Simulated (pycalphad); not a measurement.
All values are pycalphad results on the COST 507 light-alloy database (1999) (1 atm), not direct measurements. The database dates from 1999; later assessments differ in places, in temperatures and in the compounds included. Kinetics are ignored, which matters at the lower temperatures.

Molar enthalpy of Al-67.43Cu (at.%) in equilibrium (SER reference):

```csv
T (K),H (kJ/mol),phases
2050,47.56,liquid
1975,45.14,liquid
1900,42.72,liquid
1825,40.30,liquid
1750,37.88,liquid
1675,35.46,liquid
1600,33.04,liquid
1525,30.62,liquid
1450,28.20,liquid
1375,25.78,liquid
1300,23.38,liquid
1225,10.33,GAMMA_H
1150,8.07,GAMMA_H
1075,3.94,GAMMA_D83
1000,1.39,GAMMA_D83
925,-1.16,GAMMA_D83
850,-3.68,GAMMA_D83
775,-6.14,GAMMA_D83
700,-8.56,GAMMA_D83
625,-10.93,GAMMA_D83
550,-13.26,GAMMA_D83
```

Cooling from 1300 K to 1225 K, across the freezing range, releases 13.0 kJ/mol, or 253 J/g. The slope is 32 J/(mol K) in the liquid and 30 J/(mol K) just below the solidus, where it includes any heat of precipitation. Liquidus 1293 K, solidus 1261 K. Changes were sought between steps of 75 K, so a narrower field can be missed.

Database names, with the compositions (at.%) that they take in these runs: GAMMA_H: Cu 67 Al 33; GAMMA_D83: Cu 67 Al 33.
